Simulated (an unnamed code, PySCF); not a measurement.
Isomers of C2H2O2. All species are isolated molecules in the gas phase. One relaxed conformer stands for each flexible species; it need not be the lowest. Strings in code marks are SMILES.

Quantity: electronic energy of isomers of C2H2O2 relative to `O=CC=O` (O–C–C–O torsion 180°), in eV. The restricted reference of `O=CC=O` is unstable towards unrestricted orbitals.

Level 1: frozen-core CCSD(T)/6-31g // B3LYP-D3(BJ)/def2-TZVP (unnamed code)
Level 2: B3LYP/cc-pVTZ // B3LYP-D3(BJ)/def2-TZVP (unnamed code)
Level 3: HSE06/cc-pVTZ // B3LYP-D3(BJ)/def2-TZVP (unnamed code)
Level 4: PBE-D3(BJ)/def2-TZVP // B3LYP-D3(BJ)/def2-TZVP (PySCF)

```
species    level 1  level 2  level 3  level 4
---------  -------  -------  -------  -------
`O=C=CO`      0.90     0.57     0.50     0.50
`O=C1CO1`     1.05    0.387    0.177    0.143
```
